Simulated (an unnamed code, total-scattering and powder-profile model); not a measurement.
# Two scans of Cs2SrSi2

Space group I4/mmm (no. 139), a = 4.8004 Å, c = 15.5928 Å.

```csv
site,atom,x,y,z
4d,Cs,1/2,0,1/4
2a,Sr,0,0,0
4e,Si,1/2,1/2,0.0720
```

The structure is made up (other elements in a known structure type) and was relaxed with DFT (PBEsol) in that symmetry; it need not be stable.

Simulated profile: kinematic lines, pseudo-Voigt shape with a Gaussian part from the instrument and a Lorentzian part 0.9λ/(D cos θ) + 4ε tan θ from the sample; no absorption or asymmetry.

Set-up: Co Kα1+Kα2 X-rays, λ = 1.789 Å (Kα1); 5° to 60° in steps of 0.013°; instrument width H² = U tan²θ + V tan θ + W with U = 0.0236, V = -0.00183, W = 0.00864 deg²; strongest peak 10000 counts, Poisson noise, background 0.5 % of it at low angle.

Reference scan (large, strain-free, randomly oriented crystallites), peaks as picked:

```
2θ (°)  height  FWHM (°)
13.183    35.3     0.103
22.506     2.3     0.130
26.550    38.7     0.122
29.415     5.8     0.129
30.569     5.8     0.131
33.417   100.0     0.137
40.011     6.1     0.149
40.273     4.6     0.128
40.913    11.9     0.149
43.765    22.7     0.163
45.900     4.2     0.177
49.732     0.5     0.223
51.385    13.1     0.188
51.916    16.3     0.188
52.562     3.2     0.193
53.597     1.6     0.189
54.643     2.6     0.189
```

Second sample, same set-up:

```tsv
2θ (°)	height	FWHM (°)
13.181	49.9	0.131
22.510	2.9	0.155
26.555	41.8	0.186
29.396	6.4	0.182
30.563	6.0	0.204
33.421	100.0	0.222
40.031	6.3	0.458
40.921	10.9	0.267
43.801	20.3	0.278
45.923	3.6	0.296
51.427	11.9	0.235
51.940	14.3	0.355
52.581	3.4	0.161
53.606	1.6	0.269
54.665	2.3	0.334
```

Picked widths are read at half the prominence, so those of peaks with close neighbours or at the end of the range are artefacts.

With this source every line has a Kα2 partner of half the height 0.246° tan θ higher; where the pair is resolved both are picked and the widths read narrow. Widths of the Kα1 components of isolated lines, as a doublet fit would give them without noise (reference, second sample): 002 0.093° and 0.124°, 101 0.096° and 0.153°, 004 0.098° and 0.167°, 103 0.099° and 0.178°, 110 0.100° and 0.182°, 112 0.101° and 0.193°, 114 0.106° and 0.224°, 200 0.108° and 0.236°, 202 0.110° and 0.246°, 008 0.118° and 0.288°.

**Question.** What is different about the second sample, and by how much?

The peaks are wider. Take the Kα1 widths H, against H₀ of the reference:

| hkl | 2θ (°) | H (°) | H₀ (°) | β cos θ (10⁻³) | 4 sin θ |
| --- | --- | --- | --- | --- | --- |
| 002 | 13.18 | 0.124 | 0.093 | 0.941 | 0.459 |
| 101 | 22.49 | 0.153 | 0.096 | 1.595 | 0.780 |
| 004 | 26.53 | 0.167 | 0.098 | 1.875 | 0.918 |
| 103 | 29.39 | 0.178 | 0.099 | 2.071 | 1.015 |
| 110 | 30.56 | 0.182 | 0.100 | 2.148 | 1.054 |
| 112 | 33.41 | 0.193 | 0.101 | 2.341 | 1.150 |
| 114 | 40.90 | 0.224 | 0.106 | 2.837 | 1.398 |
| 200 | 43.76 | 0.236 | 0.108 | 3.023 | 1.491 |
| 202 | 45.90 | 0.246 | 0.110 | 3.159 | 1.560 |
| 008 | 54.64 | 0.288 | 0.118 | 3.711 | 1.836 |

With β = H − H₀²/H in radians, a Williamson–Hall line β cos θ = 0.9λ/D + 4ε sin θ has intercept 0.028×10⁻³ and slope 2.009×10⁻³, so no size broadening shows and ε ≈ 0.0020.

The simulation used microstrain 0.002.

Cost of the run (unnamed code, cell relaxation, PBEsol, Cs2SrSi2, 5 atoms, k-mesh 7×7×7, cutoff 420 eV): 26 s of wall time on 4 threads of Intel Xeon Platinum 8488C (Sapphire Rapids), shared host.

[Logs are printed without paths, hosts, clocks, repeated set-up lines and the standing remarks that a program may print on its own settings, such as how far it seeks lower states.]

[A formula made up here can match a known compound.]
